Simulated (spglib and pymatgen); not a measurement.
Space group P6₃cm (No. 185); a = 6.0532 Å, b = 6.0532 Å, c = 11.3509 Å, α = 90.00°, β = 90.00°, γ = 120.00°

| atom | site | symmetry | x | y | z |
|---|---|---|---|---|---|
| Tm | 4b | 3.. | 0.3333 | 0.6667 | 0.2278 |
| Tm | 2a | 3.m | 0.0000 | 0.0000 | 0.2729 |
| Mn | 6c | ..m | 0.3335 | 0.3335 | 0.4972 |
| O | 4b | 3.. | 0.3333 | 0.6667 | 0.0179 |
| O | 6c | ..m | 0.3608 | 0.3608 | 0.3327 |
| O | 6c | ..m | 0.3055 | 0.3055 | 0.6620 |
| O | 2a | 3.m | 0.0000 | 0.0000 | 0.4727 |

**Question.** Expand the sites to the full conventional cell.

**Answer.** 30 atoms, in fractional coordinates:

| atom | x | y | z |
|---|---|---|---|
| Tm | 0.3333 | 0.6667 | 0.2278 |
| Tm | 0.3333 | 0.6667 | 0.7278 |
| Tm | 0.6667 | 0.3333 | 0.2278 |
| Tm | 0.6667 | 0.3333 | 0.7278 |
| Tm | 0.0000 | 0.0000 | 0.2729 |
| Tm | 0.0000 | 0.0000 | 0.7729 |
| Mn | 0.0000 | 0.3335 | 0.9972 |
| Mn | 0.0000 | 0.6665 | 0.4972 |
| Mn | 0.3335 | 0.0000 | 0.9972 |
| Mn | 0.3335 | 0.3335 | 0.4972 |
| Mn | 0.6665 | 0.0000 | 0.4972 |
| Mn | 0.6665 | 0.6665 | 0.9972 |
| O | 0.3333 | 0.6667 | 0.0179 |
| O | 0.3333 | 0.6667 | 0.5179 |
| O | 0.6667 | 0.3333 | 0.0179 |
| O | 0.6667 | 0.3333 | 0.5179 |
| O | 0.0000 | 0.3608 | 0.8327 |
| O | 0.0000 | 0.6392 | 0.3327 |
| O | 0.3608 | 0.0000 | 0.8327 |
| O | 0.3608 | 0.3608 | 0.3327 |
| O | 0.6392 | 0.0000 | 0.3327 |
| O | 0.6392 | 0.6392 | 0.8327 |
| O | 0.0000 | 0.3055 | 0.1620 |
| O | 0.0000 | 0.6945 | 0.6620 |
| O | 0.3055 | 0.0000 | 0.1620 |
| O | 0.3055 | 0.3055 | 0.6620 |
| O | 0.6945 | 0.0000 | 0.6620 |
| O | 0.6945 | 0.6945 | 0.1620 |
| O | 0.0000 | 0.0000 | 0.4727 |
| O | 0.0000 | 0.0000 | 0.9727 |

Coordinates from mp-554211 of the Materials Project (computed, not measured). By spglib and pymatgen, symprec 0.01 Å.
